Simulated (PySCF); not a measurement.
Gas-phase reaction: 2 H + 2 InCl → InHCl2 + InH

Method: PySCF energies plus ideal-gas RRHO corrections (1 bar). † marks an energy on the PBE0/def2-TZVP geometry and frequencies. MP2 and CCSD(T) freeze the core. Open shells (unrestricted): H (multiplicity 2); the rest are closed-shell singlets. B3LYP is the form with VWN-RPA correlation. In: scalar-relativistic def2 core potential, no spin-orbit coupling. InHCl2, InH: computed as isolated molecules; such fragments, hydroxides, amides, oligomers or adducts are transient or little studied in the gas. MP2 isn't extrapolated to the basis-set limit; its ΔH°(298 K) is -259.5 kJ in def2-SVP and -241.4 kJ in def2-TZVPP. CCSD(T) isn't extrapolated to the basis-set limit; its ΔH°(298 K) is -276.4 kJ in def2-SVP and -281.1 kJ in def2-TZVPP. The harmonic model lacks anharmonicity and excited electronic states, which grow with temperature; levels with a mode under 35 cm⁻¹ are left out. Soft modes under 120 cm⁻¹ make the harmonic entropy rough for InHCl2.

ΔH° and ΔS° at 298 K: B3LYP/def2-TZVP† -255 kJ, -205 J/K; CCSD(T)/def2-TZVPP† -281 kJ, -205 J/K; HF/def2-TZVP† -187 kJ, -205 J/K; M06-2X/def2-TZVP† -269 kJ, -205 J/K; MP2/def2-SVP† -260 kJ, -205 J/K; MP2/def2-TZVPP† -241 kJ, -205 J/K.

Q: With the heat capacities included, give log10 K (1 bar) at 600, 1400, 1600, 1800, 2000 K from B3LYP/def2-TZVP†, CCSD(T)/def2-TZVPP†, HF/def2-TZVP†, M06-2X/def2-TZVP†, MP2/def2-SVP†, MP2/def2-TZVPP†.

A: 
| T (K) | B3LYP/def2-TZVP† | CCSD(T)/def2-TZVPP† | HF/def2-TZVP† | M06-2X/def2-TZVP† | MP2/def2-SVP† | MP2/def2-TZVPP† |
|---|---|---|---|---|---|---|
| 600 | 11.4 | 13.6 | 5.4 | 12.6 | 11.7 | 10.2 |
| 1400 | -1.6 | -0.6 | -4.2 | -1.1 | -1.5 | -2.1 |
| 1600 | -2.8 | -2.0 | -5.1 | -2.4 | -2.7 | -3.3 |
| 1800 | -3.8 | -3.0 | -5.8 | -3.4 | -3.7 | -4.2 |
| 2000 | -4.5 | -3.9 | -6.3 | -4.2 | -4.4 | -4.9 |
